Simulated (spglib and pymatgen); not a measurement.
An unreduced description of a crystal follows.

```cif
data_Cl2Mn2O6Sr4
_chemical_formula_sum 'Cl2 Mn2 O6 Sr4'
_space_group_name_H-M_alt 'P 1'
_space_group_IT_number 1
_cell_length_a 15.38616
_cell_length_b 3.92120
_cell_length_c 3.92121
_cell_angle_alpha 90.000
_cell_angle_beta 104.765
_cell_angle_gamma 90.000
loop_
_space_group_symop_operation_xyz
  'x, y, z'
loop_
_atom_site_label
_atom_site_type_symbol
_atom_site_fract_x
_atom_site_fract_y
_atom_site_fract_z
_atom_site_occupancy
Cl1 Cl 0.70492 0.38850 0.59773 1
Cl2 Cl 0.85972 0.88850 0.25253 1
Mn1 Mn 0.49274 0.38850 0.38555 1
Mn2 Mn 0.07190 0.88850 0.46471 1
O1 O 0.51328 0.88850 0.40609 1
O2 O 0.20826 0.88850 0.60107 1
O3 O 0.05136 0.38850 0.44417 1
O4 O 0.51328 0.38850 0.90609 1
O5 O 0.05136 0.88850 0.94417 1
O6 O 0.35638 0.38850 0.24919 1
Sr1 Sr 0.37295 0.88850 0.76576 1
Sr2 Sr 0.19169 0.38850 0.08450 1
Sr3 Sr 0.94056 0.38850 0.83337 1
Sr4 Sr 0.62408 0.88850 0.01689 1
```

Question: What is the symmetry of this crystal? Give space group, standard cell and sites.

Answer: Tetragonal, point group 4/mmm, Pearson symbol tP14; the primitive cell holds 14 atoms. Sites, in one of the equivalent choices of origin:

Space group P4/nmm, origin choice 1 (No. 129); a = b = 3.9212 Å, c = 14.8781 Å, α = β = γ = 90.00°

```csv
atom,site,symmetry,x,y,z
Sr,2c,4mm,0.0000,0.5000,0.0906
Sr,2c,4mm,0.0000,0.5000,0.3418
Mn,2c,4mm,0.5000,0.0000,0.2104
Cl,2c,4mm,0.5000,0.0000,0.4226
O,4f,2mm.,0.0000,0.0000,0.2310
O,2c,4mm,0.5000,0.0000,0.0741
```

Structure: Materials Project mp-542187, relaxed with DFT. By spglib and pymatgen, symprec 0.01 Å.
